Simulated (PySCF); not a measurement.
Gas-phase reaction: SiCl₄ + 2 SiH₃ ⇌ c-Si₃H₆ + 2 Cl₂

Energies from PySCF, thermal terms from the rigid-rotor harmonic-oscillator model, ideal gas at 1 bar. † marks an energy on the PBE0/def2-TZVP geometry and frequencies. CCSD(T) freezes the core. Open shells (unrestricted): SiH₃ (multiplicity 2); the rest are closed-shell singlets. c-Si₃H₆: computed as isolated molecules; such fragments, hydroxides, amides, oligomers or adducts are transient or little studied in the gas. CCSD(T) isn't extrapolated to the basis-set limit.

BLYP/def2-TZVP† gives ΔH°(298 K) = 486 kJ.

What do LDA/def2-TZVP†, CCSD(T)/def2-SVP†, PBE0/def2-QZVP† give?

LDA/def2-TZVP†: 457 kJ; CCSD(T)/def2-SVP†: 563 kJ; PBE0/def2-QZVP†: 507 kJ. For scale, ΔH°(298 K) is 486 kJ at this level, 533 kJ at ωB97M-V/def2-TZVP†, and runs from 443 to 669 kJ over the 20 levels computed.
